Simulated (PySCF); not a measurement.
Gas-phase reaction: 3 i-Si4H10 + 2 NH3 ⇌ 2 HSiNH2 + 5 Si2H6

Method: PySCF energies plus ideal-gas RRHO corrections (1 bar). † marks an energy on the PBE0/def2-TZVP geometry and frequencies; other levels use their own. MP2 and CCSD(T) freeze the core. 6-31G* has spherical d functions here. All species are closed-shell singlets. B3LYP is the form with VWN-RPA correlation. HSiNH2: computed as isolated molecules; such fragments, hydroxides, amides, oligomers or adducts are transient or little studied in the gas. MP2 isn't extrapolated to the basis-set limit. CCSD(T) isn't extrapolated to the basis-set limit.

B3LYP/6-31G* gives ΔH°(298 K) = 177 kJ.

What do PBE/def2-SVP, MP2/def2-TZVPP†, CCSD(T)/def2-SVP† give?

PBE/def2-SVP: 252 kJ; MP2/def2-TZVPP†: 264 kJ; CCSD(T)/def2-SVP†: 220 kJ. For scale, ΔH°(298 K) is 177 kJ at this level, 217 kJ at ωB97M-V/def2-TZVP†, and runs from 154 to 307 kJ over the 17 levels computed († marks an energy on the PBE0/def2-TZVP geometry).
